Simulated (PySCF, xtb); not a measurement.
Al(H)2(iPr) (C3H9Al), SMILES C[CH](C)[AlH2].

GFN2-xTB (xtb) at its own geometry gives an orbital gap of 4.22 eV and a dipole moment of 1.34 D.

Geometry optimised at ωB97X-D3(BJ)/def2-SVP. The structure was generated by enumeration; whether it is a known compound was not checked.

Q: What does ωB97X/def2-TZVP run with PySCF give? (The exact figures need the calculation; the answer reports its results.)

A: gap 10.04 eV (levels -9.55 and 0.49 eV), dipole 0.70 D.
